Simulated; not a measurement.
A user runs the unnamed code on Hf3N4 (I-43d, 14 atoms in the cell) and asks whether the run is sound. The aim is a self-consistent single point with DFT, LDA (PW92), plane waves, default PAW files made with PBE.

Cell that was meant: a = 5.8488 Å, b = 5.8488 Å, c = 5.8488 Å, α = 109.47°, β = 109.47°, γ = 109.47°.

Part of the input:

Input for the unnamed code:
```yaml
    - { symbol: N, position_ang: [1.127851, 4.504651, -1.127851] }
    - { symbol: N, position_ang: [-1.127851, 1.127851, 4.504651] }
    - { symbol: N, position_ang: [4.504651, -1.127851, 1.127851] }
basis:
  ecutwfc: 12.5 Ry
kpoints:
  mp_grid: { grid: [6, 6, 6] }
hamiltonian:
```

Output (repeated stretches shortened):

```
   [... lines left out ...]
PAW frozen core: N, regenerated for the run's functional, and the local potential with it
Initial density: superposition of atomic densities (neutral atoms: chi_scale 0, normalization atom), corrected by the library's trained network
Initial wavefunctions: pseudopotential atomic-orbital guess
Eigensolver: davidson
Functional: x = slater, c = lda
SCF iter   1: F=—  HF=-95760.702348 eV  |F-HF|=—  |Δ(HF+E_count)|=         —  Δρ=1.80e-1  dr2=3.12e1  ethr=1.77e-3  ⟨swp⟩=4.5  Hψ=5491  notcnv=0
all-band conjugate gradients solve this SCF's bands
preconditioner: auto → Resta (q_TF=auto, 2.840 Å⁻¹)
SCF iter   2: F=—  HF=-95734.746869 eV  |F-HF|=—  |Δ(HF+E_count)|=    2.64e1  S|Δr|=   3.76e-1  Δρ=8.15e-2  dr2=6.93e0  ethr=1.77e-3  ⟨swp⟩=2.0  Hψ=3840  notcnv=0  defer=224
   [... lines left out ...]
SCF iter   8: F=-95729.910692 eV  HF=-95729.910692 eV  |F-HF|=6.62e-9  |Δ(HF+E_count)|=   5.54e-8  S|Δr|=   2.80e-7  Δρ=3.00e-6  dr2=1.50e-8  ethr=5.10e-11  ⟨swp⟩=8.0  Hψ=7035  notcnv=0
Mixer restart at iter 8: flushing history
SCF iter   9: F=—  HF=-95729.910919 eV  |F-HF|=—  |Δ(HF+E_count)|=         —  Δρ=4.57e-7  dr2=2.80e-10  ethr=7.64e-12  ⟨swp⟩=2.0  Hψ=3217  notcnv=0
SCF iter  10: F=-95729.910919 eV  HF=-95729.910919 eV  |F-HF|=2.91e-11  |Δ(HF+E_count)|=  2.91e-11  S|Δr|=  3.73e-11  Δρ=1.62e-7  dr2=5.15e-11  ethr=1.00e-12  ⟨swp⟩=1.0  Hψ=1952  notcnv=0
SCF 1 converged in 10 iterations: F = -95729.910919 eV  dr2 = 5.15e-11
Stability not checked (fill_not_monotonic)
Free energy (F): -95729.910919 eV
F+E_penalty+E_count: -95729.910921 eV  (lagrangian_ev)
Internal energy: -95729.910919 eV  (E = F + TS)
E sigma→0 (E₀):  -95729.910919 eV
Fermi energy:    21.032870 eV
Smearing:        width narrowed from 0.2000 eV (input) to 0.1590 eV after iteration 8, whose occupations did not sum to the number of electrons (Fermi level in …
--- Forces (eV/Å), atoms counted from 1 ---
   [... lines left out ...]
  atom  14  N      0.47614470    -0.47614470     0.47614470
--- Stress (GPa, compression-positive) ---
      -32.665545      -0.000000       0.000000
        0.000000     -32.665545       0.000000
        0.000000       0.000000     -32.665545
  P = ⅓ Tr σ = -32.6655 GPa (-326.655 kbar)
  The stress holds the Pulay correction. Without it, at fixed plane waves, as pw.x and ABINIT print it: P = -540.4334 GPa
```

Problem. Can these results be used? Check the input.

Solution. The run is not sound. The fault is a basis or grid far too coarse for these potentials. The error of an incomplete plane-wave basis or grid does not cancel at such settings. To fix it, restore the cutoff that the potentials need and check convergence. The run converged in 10 iterations without an error; against the sound input the free energy goes up by 10.4 eV/atom, the pressure goes from -21.56 to -32.67 GPa, the largest force goes from 1.081 to 0.825 eV/Å and the gap on the mesh goes from 1.365 to 1.152 eV. At a fixed set of plane waves, without the program's Pulay estimate, the pressure is -540.43 GPa against -22.19 GPa.

An input that runs soundly differs in these lines (not the only fix; some lines may just follow from the change or write a value another way):
```diff
-basis:
-  ecutwfc: 12.5 Ry
```

With that input, the run converged in 8 iterations: free energy E − TS (on the zero of these files) -95875.5436 eV; top of the valence band (on the code's own zero) 20.07 eV; gap on the k-point mesh 1.37 eV; pressure -21.56 GPa; largest force (vector length) 1.081 eV/Å (DFT, LDA (PW92), plane waves, default PAW files made with PBE).

On the sound input: the starting cell was generated: these elements placed on a structure prototype, without a prior relaxation; it need not be a known phase or ordering of this composition. Its lattice was rescaled by a random factor within 2.5 % of one. Spin-orbit coupling is off. With a pressure of about -22 GPa the cell is away from its equilibrium volume at this level. Forces in this geometry exceed 1 eV/Å. The unnamed code's pressure includes its estimate of the finite-basis (Pulay) stress. Without the estimate this run gives -22.19 GPa.
